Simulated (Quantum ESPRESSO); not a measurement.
Field gradients of K₂LiSbCl₆ from PBE PAW (JTH datasets; density from pw.x of a modified build of Quantum ESPRESSO, gradients reconstructed from it by a script), 25 Ha, k-mesh 4×4×4 through Γ:

```yaml
crystal:
  lattice:
    - [0.00000, 5.22058, 5.22058]
    - [5.22058, 0.00000, 5.22058]
    - [5.22058, 5.22058, 0.00000]
  atoms:
    - { symbol: K, position: [0.75000, 0.75000, 0.75000] }
    - { symbol: K, position: [0.25000, 0.25000, 0.25000] }
    - { symbol: Li, position: [0.50000, 0.50000, 0.50000] }
    - { symbol: Sb, position: [0.00000, 0.00000, 0.00000] }
    - { symbol: Cl, position: [0.74611, 0.25389, 0.25389] }
    - { symbol: Cl, position: [0.25389, 0.74611, 0.74611] }
    - { symbol: Cl, position: [0.25389, 0.74611, 0.25389] }
    - { symbol: Cl, position: [0.74611, 0.25389, 0.74611] }
    - { symbol: Cl, position: [0.25389, 0.25389, 0.74611] }
    - { symbol: Cl, position: [0.74611, 0.74611, 0.25389] }
```
The geometry is a computed Materials Project entry, not a measured one. It is K2LiSbCl6 in Fm-3m; whether this form has been observed was not checked. Stability against distortions was not tested.

Vzz is the sum of three terms, each taken along its main axis: the smooth valence density, the ions (nucleus and frozen core) with the augmentation charges of all other spheres, and the all-electron minus smooth density in the atom's own sphere. The split hangs on the datasets.  Cores are frozen. Against all-electron runs on small test molecules, this scheme's |Vzz| missed by −3 to −9 % on Cl.

```
site                          smooth valence density  ions and other spheres  own sphere  Vzz (a.u.)
----------------------------  ----------------------  ----------------------  ----------  ----------
Cl (atoms 5, 6, 7, 8, 9, 10)                  -0.036                   0.120           ?           ?
```

Fill in the missing entries.


- Cl (atoms 5, 6, 7, 8, 9, 10), own sphere: 1.027
- Cl (atoms 5, 6, 7, 8, 9, 10), Vzz (a.u.): 1.111
